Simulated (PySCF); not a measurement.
Gas-phase reaction: PbCl₄ + 2 F → PbF₂ + 2 Cl₂

Method: PySCF energies plus ideal-gas RRHO corrections (1 bar). The comparison is the NASA 1993 polynomial table, which mixes measured and estimated data. The levels and the table disagree on Pb(II) against Pb(IV) halides; the missing spin-orbit coupling or old entries may matter. † marks an energy on the PBE0/def2-TZVP geometry and frequencies. CCSD(T) freezes the core. Open shells (unrestricted): F (multiplicity 2, electronic degeneracy 6); the rest are closed-shell singlets. Spin-orbit splitting is ignored; it lowers the true energy and changes the entropy of F. Pb: scalar-relativistic def2 core potential, no spin-orbit coupling. For this reaction the table lies outside the span of B3LYP, CCSD(T), M06-2X, MP2, PBE0, r2SCAN, ωB97M-V, ωB97X-V in their largest bases here; which side is off was not settled. CCSD(T) isn't extrapolated to the basis-set limit; its ΔH°(298 K) is -204.3 kJ in def2-SVP and -289.4 kJ in def2-TZVPP. The harmonic model lacks anharmonicity and excited electronic states, which grow with temperature; levels with a mode under 35 cm⁻¹ are left out. Soft modes under 120 cm⁻¹ make the harmonic entropy rough for PbCl₄. The table's entry may be an old estimate for PbCl₄, PbF₂ (not checked at source).

ΔH° and ΔS° at 298 K: table -42 kJ, 40 J/K; BLYP/def2-TZVP† -403 kJ, 32 J/K; CCSD(T)/def2-SVP† -204 kJ, 32 J/K; CCSD(T)/def2-TZVPP† -289 kJ, 32 J/K; HF/def2-TZVP† -30 kJ, 32 J/K; M06-2X/def2-TZVP† -326 kJ, 32 J/K.

With the heat capacities included, give log10 K at 600, 800, 1600, 1800, 2500 K for each.


```tsv
T (K)	table	BLYP/def2-TZVP†	CCSD(T)/def2-SVP†	CCSD(T)/def2-TZVPP†	HF/def2-TZVP†	M06-2X/def2-TZVP†
600	5.4	36.5	19.2	26.6	4.1	29.8
800	4.3	27.6	14.6	20.2	3.2	22.5
1600	2.4	13.9	7.4	10.2	1.7	11.4
1800	2.2	12.4	6.6	9.1	1.5	10.1
2500	1.6	8.8	4.7	6.5	1.0	7.2
```
Ten kJ in ΔG° is worth 0.87 decades in K at 600 K and 0.21 at 2500 K. Holding ΔH° and ΔS° at their 298 K values would give 2.9 (table), 10.1 (BLYP/def2-TZVP†), 5.9 (CCSD(T)/def2-SVP†) at 2500 K.
